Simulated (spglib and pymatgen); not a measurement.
Be$_{3}$Ni: one structure

A powder of Be$_{3}$Ni is tetragonal.

Simulated powder pattern, Cu Kα, λ = 1.54184 Å (kinematic, ideal powder, no thermal factors, no anomalous dispersion; the 18 strongest lines at most, above 1 %, up to 2θ = 90°):

```csv
2θ (°),I/Imax (%)
26.18,40
31.38,100
40.65,25
48.99,54
49.56,27
53.86,10
58.83,15
65.48,11
68.21,19
69.60,8.8
76.21,6.5
80.44,11
83.84,10
85.58,1.2
87.99,4.6
```

Question: What lattice and cell parameters give these lines?

Answer: Centring I, a = b = 3.139 Å, c = 6.809 Å, α = β = γ = 90.00°. Lines: 26.18° (002), 31.38° (101), 40.65° (110), 48.99° (112), 49.56° (103), 53.86° (004), 58.83° (200), 65.48° (202), 68.21° (211), 69.60° (114), 76.21° (105), 80.44° (213), 83.84° (204), 85.58° (006), 87.99° (220). The structure behind the pattern has space group I4/mmm (No. 139); the lines alone need not fix it.

The structure is the DFT-relaxed one (GGA, GGA+U or r2SCAN) of Materials Project entry mp-865168. By spglib and pymatgen, symprec 0.01 Å.
